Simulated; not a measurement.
**Worked example: self-consistent single point of CdS (P3m1, 4 atoms in the cell) in the unnamed code**

Level of theory: PBEsol, default PAW files made with PBE (plane waves; the unnamed code).

The input file:

Input for the unnamed code:
```yaml
crystal:
  lattice:
    - [2.07621000, -3.59610100, 0.00000000]
    - [2.07621000, 3.59610100, 0.00000000]
    - [0.00000000, 0.00000000, 6.74016000]
  atoms:
    - { symbol: Cd, position_ang: [2.07621000, -1.19870273, 3.42007851] }
    - { symbol: Cd, position_ang: [2.07621000, 1.19870273, 0.00000000] }
    - { symbol: S, position_ang: [2.07621000, -1.19870273, 5.91112032] }
    - { symbol: S, position_ang: [2.07621000, 1.19870273, 2.54104032] }
basis:
  ecutwfc: 420.0
kpoints:
  mp_grid: { grid: [7, 7, 4] }
hamiltonian:
  xc: pbesol
  pseudopotentials: { kind: paw }
scf:
  occupations: { method: fermi_dirac, width: 0.02 }
output:
  forces: true
  eigenvalues: true
  stress: true
```

Output, abridged:

```
WARN the atoms were moved onto the symmetric positions of the space group found under crystal.symmetry.tolerance 1.0e-5 (fractional …
WARN dft: RAYON_NUM_THREADS=1 ignored (pool sized by the plan → 1); use --threads N
Pseudopotentials: kind: paw
Pseudopotential: Cd, paw, valence charge 20
Pseudopotential: S, paw, valence charge 6
Crystal: 4 atoms, lattice volume = 100.648 Å³
Basis set: ecut = 420 eV, 1973 PW (Γ), exchange–correlation on 60×60×96 points (8 copies of the dense FFT grid, shifted against one another)
Bands: 32, of which v1, the nominal top of the filled ones, is band 26 counted from 1 (25 counted from 0)
Symmetry: 6 space group operations
Space group: P3m1 (ITA 156), of the structure as read, at distance tolerance 4.7e-5 Å
k-points: 28 of 196 (time reversal used)
PAW frozen core: Cd, regenerated for the run's functional, and the local potential with it
PAW frozen core: S, regenerated for the run's functional, and the local potential with it
Initial density: superposition of atomic densities (neutral atoms: chi_scale 0, normalization atom), corrected by the library's trained network
Initial wavefunctions: pseudopotential atomic-orbital guess
Eigensolver: davidson
Functional: x = pbesol(κ = 0.804, μ = 0.12345679012345678), c = pbesol(β = 0.046)
SCF iter   1: F=—  HF=-18140.448170 eV  |F-HF|=—  |Δ(HF+E_count)|=         —  Δρ=5.19e-3  dr2=3.70e-2  ethr=1.77e-3  ⟨swp⟩=6.2  Hψ=3669  notcnv=0
all-band conjugate gradients solve this SCF's bands
preconditioner: auto → Resta (q_TF=auto, 2.444 Å⁻¹)
SCF iter   2: F=—  HF=-18140.439074 eV  |F-HF|=—  |Δ(HF+E_count)|=   9.10e-3  Δρ=1.97e-3  dr2=6.29e-3  ethr=7.12e-5  ⟨swp⟩=2.9  Hψ=1718  notcnv=0  defer=48
SCF iter   3: F=—  HF=-18140.437493 eV  |F-HF|=—  |Δ(HF+E_count)|=   1.58e-3  Δρ=4.69e-4  dr2=2.61e-4  ethr=1.21e-5  ⟨swp⟩=2.0  Hψ=1426  notcnv=0  defer=48
SCF iter   4: F=—  HF=-18140.437565 eV  |F-HF|=—  |Δ(HF+E_count)|=   7.21e-5  Δρ=2.03e-4  dr2=5.91e-5  ethr=5.02e-7  ⟨swp⟩=2.8  Hψ=1397  notcnv=0  defer=48
SCF iter   5: F=—  HF=-18140.437621 eV  |F-HF|=—  |Δ(HF+E_count)|=   5.62e-5  Δρ=5.17e-5  dr2=3.74e-6  ethr=1.14e-7  ⟨swp⟩=2.6  Hψ=1454  notcnv=0  defer=48
SCF iter   6: F=—  HF=-18140.437629 eV  |F-HF|=—  |Δ(HF+E_count)|=   7.75e-6  Δρ=1.43e-5  dr2=2.95e-7  ethr=7.20e-9  ⟨swp⟩=2.0  Hψ=1352  notcnv=0  defer=48
SCF iter   7: F=-18140.437629 eV  HF=-18140.437629 eV  |F-HF|=3.78e-8  |Δ(HF+E_count)|=   6.74e-7  Δρ=3.44e-6  dr2=1.78e-8  ethr=1.92e-10  ⟨swp⟩=8.3  Hψ=4010  notcnv=0
SCF 1 converged in 7 iterations: F = -18140.437629 eV  dr2 = 1.78e-8
SCF converged after 7 iterations
Free energy (F): -18140.437629 eV
Harris-Foulkes:  -18140.437629 eV  (|F-HF|=3.78e-8)
Internal energy: -18140.437629 eV  (E = F + TS)
E sigma→0 (E₀):  -18140.437629 eV
Fermi energy:    7.138742 eV
--- Per-component energies (eV) ---
  E_band       = -1026.334387
  E_kinetic    = 1221.812387
  E_local      = -8079.777631  (includes V_loc(G=0)·N_el)
  E_nonlocal   = 130.917179
  E_hartree    = 3702.983313
  E_xc         = -542.065445
  E_vxc        = -615.368589  (∫ρ·V_xc dr)
  E_paw        = -9196.581270  (= ΣΔE_a)
  E_vpaw       = -1089.885729  (= ΣTr[D̂ρ^β])
  E_aug_tail   = 0.000029  (compensation charges beyond the density's cutoff)
  E_ewald      = -5378.534010
  E_core_change = 0.807818  (= ΣΔE_core)
  E_smearing   = -0.000000  (= −TS)
  E_closure    = 0.000000  (closes the sum)
  Σ components = -18140.437629   (vs F -18140.437629, Δ=0.00e0)
--- Forces (eV/Å), atoms counted from 1 ---
  atom   1  Cd    -0.00000000     0.00000000    -0.33890433
  atom   2  Cd     0.00000000    -0.00000000     0.07853030
  atom   3  S      0.00000000     0.00000000     0.19817452
  atom   4  S      0.00000000    -0.00000000     0.06222936
  max |Σ_I F_I| component: 2.98e-5 eV/Å
--- Stress (GPa, compression-positive) ---
       -1.381265       0.000000       0.000000
        0.000000      -1.381265       0.000000
        0.000000       0.000000      -0.370954
  P = ⅓ Tr σ = -1.0445 GPa (-10.445 kbar)
  The stress holds the Pulay correction. Without it, at fixed plane waves, as pw.x and ABINIT print it: P = -1.0668 GPa
--- Band table (eV; the first three rows and the last of 28) ---
  k-point 0: bands = ["-94.5960", "-94.5291", "-55.6992", "-55.6992", "-55.6961", "-55.6327", "-55.6304", "-55.6304", "-5.7149", "-5.2310", "-1.0730", "-1.0586", "-1.0586", "-0.9213", "-0.9213", "-0.6461", "-0.6461", "-0.5373", "-0.5373", "-0.2158", [...]
  k-point 1: bands = ["-94.5960", "-94.5291", "-55.6992", "-55.6992", "-55.6961", "-55.6327", "-55.6304", "-55.6304", "-5.6569", "-5.2853", "-1.0541", "-1.0541", "-1.0293", "-0.9332", "-0.9332", "-0.6322", "-0.6322", "-0.5447", "-0.5447", "-0.4892", [...]
  k-point 2: bands = ["-94.5960", "-94.5291", "-55.6992", "-55.6992", "-55.6961", "-55.6327", "-55.6304", "-55.6304", "-5.5701", "-5.3685", "-1.0484", "-1.0484", "-0.9461", "-0.9461", "-0.8815", "-0.8180", "-0.6148", "-0.6148", "-0.5558", "-0.5558", [...]
  k-point 27: bands = ["-94.5960", "-94.5291", "-55.6996", "-55.6995", "-55.6961", "-55.6327", "-55.6308", "-55.6306", "-5.2703", "-5.0717", "-0.9033", "-0.8790", "-0.8766", "-0.8094", "-0.6725", "-0.6595", "-0.6044", "-0.5657", "-0.1113", [...]
```

The run converged in 7 iterations.

The starting cell has typed, rounded lattice constants, without a prior relaxation at this level. Its lattice was rescaled by up to half a per cent. One atom was moved a little off its site on purpose. The unnamed code's pressure includes its estimate of the finite-basis (Pulay) stress.
